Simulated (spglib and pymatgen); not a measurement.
## PmBi₃ structure problem

Space group I4/mmm (No. 139); a = 4.663 Å, b = 4.663 Å, c = 11.323 Å, α = 90.00°, β = 90.00°, γ = 90.00°

```
atom  site  symmetry       x       y       z
----  ----  --------  ------  ------  ------
Pm      2a     4/mmm  0.0000  0.0000  0.0000
Bi      4d      -4m2  0.0000  0.5000  0.2500
Bi      2b     4/mmm  0.0000  0.0000  0.5000
```

Task: Which lines does a powder of this crystal give with neutron radiation (λ = 1.5401 Å)?

Result: Simulated powder pattern, neutron, λ = 1.5401 Å (kinematic, ideal powder, no thermal factors, coherent scattering alone; the 30 strongest lines at most, above 1 %, up to 2θ = 90°):

```
2θ (°)  I/Imax (%)    hkl
------  ----------  -----
15.63          1.1  (002)
20.57          2.5  (101)
30.43          1.2  (103)
31.36          100  (112)
31.57           25  (004)
38.57           34  (200)
44.10          1.2  (211)
50.66           42  (204)
55.68           18  (220)
56.09           36  (116)
65.31           57  (312)
65.43           29  (224)
65.92          7.1  (008)
79.06           23  (208)
82.67           11  (400)
83.01           43  (316)
```

Structure: Materials Project mp-973767, relaxed with DFT. (spglib and pymatgen; tolerance 0.01 Å.)
